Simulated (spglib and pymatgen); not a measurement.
## TbSiPd: one structure

Given:

```xyz
36
Lattice="21.0205 0.0000 0.0000 0.0000 4.3317 0.0000 0.0000 0.0000 7.4417" Properties=species:S:1:pos:R:3 pbc="T T T"
Tb     6.9914     1.0829     5.2598
Tb    14.0291     3.2488     2.1819
Tb     3.5188     3.2488     1.5390
Tb    17.5017     1.0829     5.9028
Tb     3.4915     1.0829     5.9102
Tb    17.5290     3.2488     1.5315
Tb     7.0187     3.2488     2.1894
Tb    14.0017     1.0829     5.2524
Tb     0.0252     1.0829     5.3037
Tb    20.9953     3.2488     2.1380
Tb    10.4850     3.2488     1.5829
Tb    10.5355     1.0829     5.8589
Si     1.5156     1.0829     0.6846
Si    19.5049     3.2488     6.7571
Si     8.9947     3.2488     4.4055
Si    12.0258     1.0829     3.0362
Si     5.7050     1.0829     0.6459
Si    15.3155     3.2488     6.7958
Si     4.8053     3.2488     4.3668
Si    16.2152     1.0829     3.0749
Si     8.3094     1.0829     0.6564
Si    12.7111     3.2488     6.7854
Si     2.2008     3.2488     4.3772
Si    18.8196     1.0829     3.0645
Pd     4.9819     1.0829     3.1077
Pd    16.0386     3.2488     4.3341
Pd     5.5284     3.2488     6.8285
Pd    15.4921     1.0829     0.6132
Pd     9.1881     1.0829     3.1092
Pd    11.8324     3.2488     4.3326
Pd     1.3222     3.2488     6.8300
Pd    19.6983     1.0829     0.6117
Pd     1.9675     1.0829     3.1367
Pd    19.0530     3.2488     4.3051
Pd     8.5427     3.2488     6.8576
Pd    12.4778     1.0829     0.5842
```

Task: What is the symmetry of this crystal? Give space group, standard cell and sites.

Result: Orthorhombic, point group mmm, Pearson symbol oP36; the primitive cell holds 36 atoms. Sites, in one of the equivalent choices of origin:

Space group Pnma (No. 62); a = 21.0205 Å, b = 4.3317 Å, c = 7.4417 Å, α = 90.00°, β = 90.00°, γ = 90.00°

| atom | site | symmetry | x | y | z |
|---|---|---|---|---|---|
| Tb | 4c | .m. | 0.1674 | 0.7500 | 0.2068 |
| Tb | 4c | .m. | 0.1661 | 0.2500 | 0.7942 |
| Tb | 4c | .m. | 0.0012 | 0.2500 | 0.7127 |
| Si | 4c | .m. | 0.0721 | 0.2500 | 0.0920 |
| Si | 4c | .m. | 0.2714 | 0.2500 | 0.0868 |
| Si | 4c | .m. | 0.3953 | 0.2500 | 0.0882 |
| Pd | 4c | .m. | 0.2370 | 0.2500 | 0.4176 |
| Pd | 4c | .m. | 0.4371 | 0.2500 | 0.4178 |
| Pd | 4c | .m. | 0.0936 | 0.2500 | 0.4215 |

Structure: Materials Project mp-1208374, relaxed with DFT. (spglib and pymatgen; tolerance 0.01 Å.)
